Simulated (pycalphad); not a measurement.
CALPHAD calculation (pycalphad, COST 507 light-alloy database (1999)), 1 atm. The database dates from 1999; later assessments differ in places, in temperatures and in the compounds included. Phase fractions are per mole of atoms.

### Question
Give the equilibrium state of Mg-1.26Al-5.26Cu (at.%) at 700 K.

### Answer
```
T = 700.00 K, P = 101325 Pa, N = 1 mol of atoms
G = -29860 J/mol, H = 9153 J/mol, S = 55.73 J/(mol K)  (SER reference)
chemical potentials (J/mol): Mg -28004, Al -60532, Cu -55493
phase             fraction      x(Mg)      x(Al)      x(Cu)
HCP_A3              0.8680     0.9992   0.000531   0.000243
CUMG2               0.0701     0.6667       none     0.3333
LAVES_C15           0.0620     0.3356     0.1959     0.4684
```

### Question
Give the equilibrium state of Mg-1.26Al-5.26Cu (at.%) at 825 K.

### Answer
```
T = 825.00 K, P = 101325 Pa, N = 1 mol of atoms
G = -37449 J/mol, H = 17664 J/mol, S = 66.80 J/(mol K)  (SER reference)
chemical potentials (J/mol): Mg -35283, Al -63606, Cu -69677
phase             fraction      x(Mg)      x(Al)      x(Cu)
LIQUID              0.5237     0.8785     0.0214     0.1001
HCP_A3              0.4763     0.9967     0.0029   0.000325
```

Database names, with the compositions (at.%) that they take in these runs: LAVES_C15: Cu 45-47 Mg 33 Al 19-22; CUMG2: Mg 67 Cu 33. HCP_A3 is hcp. An entry "none" or "no" means that the model of the phase leaves that element out.
